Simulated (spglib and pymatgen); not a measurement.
TmNiGe in Pnma

Space group Pnma (No. 62); a = 6.770 Å, b = 4.160 Å, c = 7.181 Å, α = β = γ = 90.00°

```json
[
 {"atom": "Tm", "site": "4c", "symmetry": ".m.", "x": "0.0071", "y": "0.2500", "z": "0.7923"},
 {"atom": "Ni", "site": "4c", "symmetry": ".m.", "x": "0.3084", "y": "0.2500", "z": "0.0812"},
 {"atom": "Ge", "site": "4c", "symmetry": ".m.", "x": "0.1992", "y": "0.2500", "z": "0.4107"}
]
```

In the conventional cell, repeated periodically, the Ge atom at (0.1992, 0.2500, 0.4107) of the first cell is removed; no atom relaxes.

Q: What space group results, and how do the sites split?

A: Monoclinic, point group m (order 2, from 8), Pearson symbol mP11. Sites in one of the equivalent settings:

Space group Pm (No. 6); a = 6.7696 Å, b = 4.1603 Å, c = 7.1815 Å, α = β = γ = 90.00°

```json
[
 {"atom": "Tm", "site": "1a", "symmetry": "m", "x": "0.5071", "y": "0.0000", "z": "0.7077"},
 {"atom": "Tm", "site": "1b", "symmetry": "m", "x": "0.4929", "y": "0.5000", "z": "0.2923"},
 {"atom": "Tm", "site": "1b", "symmetry": "m", "x": "0.9929", "y": "0.5000", "z": "0.2077"},
 {"atom": "Tm", "site": "1a", "symmetry": "m", "x": "0.0071", "y": "0.0000", "z": "0.7923"},
 {"atom": "Ni", "site": "1b", "symmetry": "m", "x": "0.1916", "y": "0.5000", "z": "0.5812"},
 {"atom": "Ni", "site": "1a", "symmetry": "m", "x": "0.8084", "y": "0.0000", "z": "0.4188"},
 {"atom": "Ni", "site": "1a", "symmetry": "m", "x": "0.3084", "y": "0.0000", "z": "0.0812"},
 {"atom": "Ni", "site": "1b", "symmetry": "m", "x": "0.6916", "y": "0.5000", "z": "0.9188"},
 {"atom": "Ge", "site": "1b", "symmetry": "m", "x": "0.3008", "y": "0.5000", "z": "0.9107"},
 {"atom": "Ge", "site": "1a", "symmetry": "m", "x": "0.6992", "y": "0.0000", "z": "0.0893"},
 {"atom": "Ge", "site": "1b", "symmetry": "m", "x": "0.8008", "y": "0.5000", "z": "0.5893"}
]
```

Coordinates from mp-21157 of the Materials Project (computed, not measured). Worked out with spglib and pymatgen to 0.01 Å.
